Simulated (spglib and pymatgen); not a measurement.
# HfAlFe: a form to analyse

An unreduced description of a crystal follows.

```cif
data_Al4Fe4Hf4
_chemical_formula_sum 'Al4 Fe4 Hf4'
_space_group_name_H-M_alt 'P 1'
_space_group_IT_number 1
_cell_length_a 12.10390
_cell_length_b 5.07475
_cell_length_c 9.76252
_cell_angle_alpha 121.320
_cell_angle_beta 74.751
_cell_angle_gamma 51.216
loop_
_space_group_symop_operation_xyz
  'x, y, z'
loop_
_atom_site_label
_atom_site_type_symbol
_atom_site_fract_x
_atom_site_fract_y
_atom_site_fract_z
_atom_site_occupancy
Al1 Al 0.73799 0.88908 0.96787 1
Al2 Al 0.89968 0.47568 0.06619 1
Al3 Al 0.24971 0.35392 0.45615 1
Al4 Al 0.89968 0.95566 0.54617 1
Fe1 Fe 0.07706 0.01711 0.12880 1
Fe2 Fe 0.55588 0.58065 0.64998 1
Fe3 Fe 0.73916 0.37619 0.96670 1
Fe4 Fe 0.07554 0.53981 0.13032 1
Hf1 Hf 0.57438 0.22008 0.81059 1
Hf2 Hf 0.24081 0.67865 0.26916 1
Hf3 Hf 0.24081 0.07043 0.66094 1
Hf4 Hf 0.57438 0.86186 0.45237 1
```

**Question.** Reduce this cell to its standard setting and name the space group.

**Answer.** Orthorhombic, point group mm2, Pearson symbol oS24; the primitive cell holds 12 atoms. Sites, in one of the equivalent choices of origin:

Space group Amm2 (No. 38); a = 8.3399 Å, b = 5.1051 Å, c = 8.7722 Å, α = β = γ = 90.00°

```json
[
 {"atom": "Hf", "site": "4c", "symmetry": ".m.", "x": "0.3041", "y": "0.0000", "z": "0.3354"},
 {"atom": "Hf", "site": "4c", "symmetry": ".m.", "x": "0.1791", "y": "0.0000", "z": "0.6690"},
 {"atom": "Al", "site": "4c", "symmetry": ".m.", "x": "0.2400", "y": "0.0000", "z": "0.9943"},
 {"atom": "Al", "site": "4e", "symmetry": "m..", "x": "0.5000", "y": "0.2559", "z": "0.0885"},
 {"atom": "Fe", "site": "2b", "symmetry": "mm2", "x": "0.5000", "y": "0.5000", "z": "0.3338"},
 {"atom": "Fe", "site": "4d", "symmetry": "m..", "x": "0.0000", "y": "0.2394", "z": "0.4111"},
 {"atom": "Fe", "site": "2a", "symmetry": "mm2", "x": "0.0000", "y": "0.0000", "z": "0.1702"}
]
```

Structure: Materials Project mp-1224642, relaxed with DFT. Worked out with spglib and pymatgen to 0.01 Å.
